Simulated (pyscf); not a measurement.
Thermochemistry of product channels of H₃Si–SiH₃ (SMILES [SiH3][SiH3]) on the singlet surface, in eV, from ωB97M-D3(BJ)/def2-TZVP energies (ideal gas, 1 atm, RRHO with modes under 100 cm⁻¹ raised to 100, one conformer, R ln 2 for rigid chiral ones). PySCF, gas phase, ωB97X-D3(BJ)/def2-SVP geometries.

```csv
products,ΔE,ΔH(298 K),ΔG(600 K),ΔG(1200 K)
SiH₂ (SMILES [SiH2]) [singlet] + SiH₄ (SMILES [SiH4]),+2.35,+2.23,+1.38,+0.58
H₂Si=SiH₂ (SMILES [SiH2]=[SiH2]) + H₂ (SMILES [H][H]),+2.39,+2.26,+1.47,+0.66
```

These are energies of the channels, which say nothing of barriers.
